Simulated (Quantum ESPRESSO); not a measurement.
## Convergence study of shifted k-point meshes for CsBr (P4mm, 2 atoms in the cell)

```yaml
crystal:
  lattice:
    - [4.26855, 0.00000, 0.00000]
    - [0.00000, 4.26855, 0.00000]
    - [0.00000, 0.00000, 4.26855]
  atoms:
    - { symbol: Cs, position: [0.00000, 0.00000, 0.01171] }
    - { symbol: Br, position: [0.50000, 0.50000, 0.50000] }
```

Computed with PBE, SSSP 1.1.2 efficiency (PBE) pseudopotentials (plane waves; Quantum ESPRESSO 7.5).

Base settings: ecutwfc = 40 Ry; ecutrho = 320 Ry; occupations = smearing; smearing = fermi-dirac; degauss = 0.00147 Ry; potentials = {Cs: Cs_pbe_v1.uspp.F.UPF, Br: br_pbe_v1.4.uspp.F.UPF}; K_POINTS = automatic 3 3 3 0 0 0; conv_thr = 1e-08 Ry; mixing_beta = 0.3.

Only quantities that move along the ladder and can be compared are tabulated.

The count of work is k-points × plane waves × bands × iterations; it is no time. Core times come from one kind of shared machine, to one figure; runs under 30 s give none.

The starting cell has typed, rounded lattice constants, without a prior relaxation at this level. Its lattice was rescaled by up to half a per cent. One atom was moved a little off its site on purpose.

```csv
K_POINTS,free energy less the last step's (meV/atom),pressure (GPa),largest difference of a force vector from the last step's (eV/Å),count of work / last,core time / last (rough)
automatic 2 2 2 1 1 1,-63.54,0.61,0.012,0.0027,–
automatic 3 3 3 1 1 1,-5.01,1.17,0.001,0.015,–
automatic 4 4 4 1 1 1,-0.57,1.21,0.000,0.015,–
automatic 5 5 5 1 1 1,-0.08,1.22,0.000,0.045,0.2
automatic 6 6 6 1 1 1,-0.01,1.23,0.000,0.044,–
automatic 7 7 7 1 1 1,0.00,1.22,0.000,0.099,0.2
automatic 8 8 8 1 1 1,0.00,1.22,0.000,0.098,0.2
automatic 9 9 9 1 1 1,0.00,1.23,0.000,0.19,0.3
automatic 10 10 10 1 1 1,0.00,1.23,0.000,0.19,0.3
automatic 11 11 11 1 1 1,0.00,1.22,0.000,0.31,0.4
automatic 12 12 12 1 1 1,0.00,1.22,0.000,0.31,0.4
automatic 14 14 14 1 1 1,0.00,1.22,0.000,0.48,0.5
automatic 15 15 15 1 1 1,0.00,1.22,0.000,0.71,0.7
automatic 17 17 17 1 1 1,0.00,1.22,0.000,1.0,1
```

Coarsest K_POINTS that holds the pressure within 0.05 GPa of the last step, with all finer ones: automatic 4 4 4 1 1 1, at 0.015 of the last step's count of work; the step before is off by 0.06 GPa.

Coarsest K_POINTS that holds the forces within 0.01 eV/Å of the last step, with all finer ones: automatic 3 3 3 1 1 1, at 0.015 of the last step's count of work; the step before is off by 0.012 eV/Å.

Coarsest K_POINTS that holds the free energy within 2 meV/atom of the last step, with all finer ones: automatic 4 4 4 1 1 1, at 0.015 of the last step's count of work; the step before is off by 5.0 meV/atom.
